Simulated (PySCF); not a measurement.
Gas-phase reaction: ZrBr4 + 2 Cl2 = ZrCl4 + 2 Br2

Method: PySCF energies (xtb for GFN2) plus ideal-gas RRHO corrections (1 bar). † marks an energy on the PBE0/def2-TZVP geometry and frequencies; other levels use their own. MP2 and CCSD(T) freeze the core. All species are closed-shell singlets. Zr: scalar-relativistic def2 core potential, no spin-orbit coupling. Br: all electrons, no relativistic terms. MP2 isn't extrapolated to the basis-set limit. CCSD(T) isn't extrapolated to the basis-set limit.

```csv
level,"ΔH°(298 K), kJ"
CCSD(T)/def2-SVP†,-183
GFN2-xTB,-74
HF/def2-TZVP†,-171
MP2/def2-TZVPP†,-138
PBE/def2-SVP,(withheld)
PBE/def2-TZVP†,-158
PBE0/def2-QZVP†,(withheld)
LDA/def2-TZVP†,(withheld)
ωB97M-V/def2-TZVP†,(withheld)
```

Task: Some entries are withheld; supply them.

Result: 
- PBE/def2-SVP, ΔH°(298 K), kJ: -204
- PBE0/def2-QZVP†, ΔH°(298 K), kJ: -159
- LDA/def2-TZVP†, ΔH°(298 K), kJ: -146
- ωB97M-V/def2-TZVP†, ΔH°(298 K), kJ: -161
